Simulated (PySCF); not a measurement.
## From computed data to an observable: dipole moment from atomic charges

Ge(H)2(SeH)2 (GeH4Se2), SMILES [SeH][GeH2][SeH]. Atoms are numbered in the order given.

```xyz
7

Ge     0.0000     0.0000     0.8763
Se    -1.9584    -0.0265    -0.4298
Se     1.9584     0.0265    -0.4298
H     -0.0983    -1.2681     1.7403
H      0.0983     1.2681     1.7403
H     -1.5767     1.1991    -1.1482
H      1.5767    -1.1991    -1.1482
```

Coordinates come from a PBE0-D3(BJ)/def2-SVP optimisation. The structure was generated by enumeration, and PubChem lists no compound with its InChIKey, so it may never have been made. One conformer was computed; it need not be the lowest.

Charges (e) from ωB97X/def2-TZVP run with PySCF:

```tsv
atom	ESP fit	Mulliken
Ge1	0.042	0.229
Se2	-0.202	-0.281
Se3	-0.202	-0.281
H4	0.047	0.043
H5	0.047	0.043
H6	0.134	0.124
H7	0.134	0.124
```

The dipole moment of the full density is 0.34 D.

Q: What dipole moment does each set of point charges give, and which comes closer to that of the density?

A: 
μ = Σ q r, and 1 e Å = 4.8032 D.
ESP fit: Σ q r = (0.000, 0.000, 0.066) e Å, |μ| = 0.32 D.
Mulliken: Σ q r = (0.000, 0.000, 0.307) e Å, |μ| = 1.48 D.
ESP fit comes closer in size. Point charges leave out the atoms' own dipoles (lone pairs, polarised bonds); fits to the potential absorb them, partitions of the density don't.
